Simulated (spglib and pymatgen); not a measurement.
```cif
data_CuF6Ti
_chemical_formula_sum 'Ti1 Cu1 F6'
_space_group_name_H-M_alt 'P-1'
_space_group_IT_number 2
_space_group_name_Hall '-P 1'
_cell_length_a 4.96289
_cell_length_b 5.06128
_cell_length_c 5.28847
_cell_angle_alpha 62.543
_cell_angle_beta 89.779
_cell_angle_gamma 61.638
loop_
_atom_site_label
_atom_site_type_symbol
_atom_site_symmetry_multiplicity
_atom_site_Wyckoff_symbol
_atom_site_fract_x
_atom_site_fract_y
_atom_site_fract_z
_atom_site_occupancy
Ti1 Ti 1 f 0.50000 0.00000 0.50000 1
Cu1 Cu 1 a 0.00000 0.00000 0.00000 1
F1 F 2 i 0.13823 0.11734 0.25058 1
F2 F 2 i 0.24911 0.12372 0.74423 1
F3 F 2 i 0.40123 0.45669 0.27065 1
```

**Question.** Do the factor-group analysis of the Γ-point phonons.

**Answer.** Point group -1, 8 atoms in the primitive cell, 24 modes. Γ = 9Ag + 15Au. Acoustic: 3Au. IR active: 12Au. Raman active: 9Ag. Silent: none. (Labels as in phonopy's character tables, standard setting.)

**Question.** State what symmetry allows for the dielectric, piezoelectric and elastic tensors.

**Answer.** 
- Point group: -1
- Centre of inversion: yes
- Chiral (Sohncke) group: no
- Spontaneous polarisation: forbidden
- Dielectric tensor: 6 independent; non-zero ε11, ε22, ε33, ε23, ε13, ε12
- Piezoelectric tensor: all zero
- Elastic tensor: 21 independent; non-zero C11, C12, C13, C14, C15, C16, C22, C23, C24, C25, C26, C33, C34, C35, C36, C44, C45, C46, C55, C56, C66

(Cartesian frame: a along x, b in the xy plane; Voigt indices.)

Coordinates from mp-1025502 of the Materials Project (computed, not measured). Worked out with spglib and pymatgen to 0.01 Å.
